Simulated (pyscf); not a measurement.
Optimised with ωB97X-D3(BJ)/def2-SVP in PySCF.

Problem. For H₃C–O–SiH₃ + HO–SnH₃ -> H₃Si–O–SnH₃ + H₃C–OH, a four-centre exchange (singlet surface; O–Si, H–O broken, O–Si, H–O formed), PBE/def2-TZVP gives ΔE‡ = 14.8 kcal/mol and ΔE = -3.1 kcal/mol (zero: the separated reactants). In which direction and how far do B3LYP-D3(BJ)/def2-TZVP, M06-2X/def2-TZVP, ωB97M-D3(BJ)/def2-TZVP move these?

Solution. B3LYP-D3(BJ): ΔE‡ = 16.8 kcal/mol, ΔE = -3.9 kcal/mol; M06-2X: ΔE‡ = 15.2 kcal/mol, ΔE = -4.4 kcal/mol; ωB97M-D3(BJ): ΔE‡ = 16.5 kcal/mol, ΔE = -3.9 kcal/mol. PBE's barrier lies under all of them, by 0.4 to 2.0 kcal/mol. Its reaction energy lies over all of them, by 0.8 to 1.3 kcal/mol. On the reactant side the descent ends in a complex (not fully relaxed), 4.8 kcal/mol under the separated species and 20.1 kcal/mol under the saddle at ωB97X-D3(BJ)/def2-TZVP. On the product side the descent ends in a complex, 5.6 kcal/mol under the separated species and 25.8 kcal/mol under the saddle at ωB97X-D3(BJ)/def2-TZVP. H₃C–O–SiH₃ lies 23.7 kcal/mol over its isomer H₃C–SiH₂–OH (electronic energy, ωB97M-D3(BJ)/def2-TZVP). One saddle was located; it need not be the lowest between these sides. Elements past Kr carry the def2 core potentials, without spin-orbit coupling.
